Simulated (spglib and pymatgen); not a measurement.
```cif
data_C14Lu8
_chemical_formula_sum 'Lu8 C14'
_space_group_name_H-M_alt 'P21/c'
_space_group_IT_number 14
_space_group_name_Hall '-P 2ybc'
_cell_length_a 3.58344
_cell_length_b 13.45768
_cell_length_c 6.25742
_cell_angle_alpha 90.000
_cell_angle_beta 105.330
_cell_angle_gamma 90.000
loop_
_space_group_symop_operation_xyz
  'x, y, z'
  '-x, -y, -z'
  '-x, y+1/2, -z+1/2'
  'x, -y+1/2, z+1/2'
loop_
_atom_site_label
_atom_site_type_symbol
_atom_site_symmetry_multiplicity
_atom_site_Wyckoff_symbol
_atom_site_fract_x
_atom_site_fract_y
_atom_site_fract_z
_atom_site_occupancy
Lu1 Lu 4 e 0.63402 0.05440 0.25936 1
Lu2 Lu 4 e 0.05782 0.84022 0.16068 1
C1 C 2 a 0.00000 0.00000 0.00000 1
C2 C 4 e 0.53643 0.21373 0.07594 1
C3 C 4 e 0.37747 0.30247 0.04455 1
C4 C 4 e 0.26757 0.39644 0.04948 1
```

Q: Do the factor-group analysis of the Γ-point phonons.

A: Point group 2/m, 22 atoms in the primitive cell, 66 modes. Γ = 15Ag + 15Bg + 18Au + 18Bu. Acoustic: Au + 2Bu. IR active: 17Au + 16Bu. Raman active: 15Ag + 15Bg. Silent: none. (Labels as in phonopy's character tables, standard setting.)

The structure is the DFT-relaxed one (GGA, GGA+U or r2SCAN) of Materials Project entry mp-15178. By spglib and pymatgen, symprec 0.01 Å.
